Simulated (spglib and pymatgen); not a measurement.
Space group P6₃/mmc (No. 194); a = 9.589 Å, b = 9.589 Å, c = 3.411 Å, α = 90.00°, β = 90.00°, γ = 120.00°

| atom | site | symmetry | x | y | z |
|---|---|---|---|---|---|
| In | 2d | -6m2 | 0.6667 | 0.3333 | 0.2500 |
| Cl | 6h | mm2 | 0.2182 | 0.4363 | 0.2500 |

Describe the stacking of atomic layers parallel to (001) and the surface mesh of an ideal cut.

Surface mesh 9.589 Å × 9.589 Å, angle 120.0°, area 79.62 Å². The stacking repeats (up to a lateral shift) every 3.411 Å. Layers (atoms within 0.1 Å grouped), per mesh:

```
layer  height (Å)   atoms  formal charge  gap to next (Å)
-----  ----------  ------  -------------  ---------------
1            0.00  Cl3 In              0             1.71
2            1.71  Cl3 In              0             1.71
```

With formal charges In +3, Cl -1: every layer is neutral, Tasker type I (non-polar).

Coordinates from mp-862983 of the Materials Project (computed, not measured). Analysis: spglib and pymatgen, 0.01 Å.
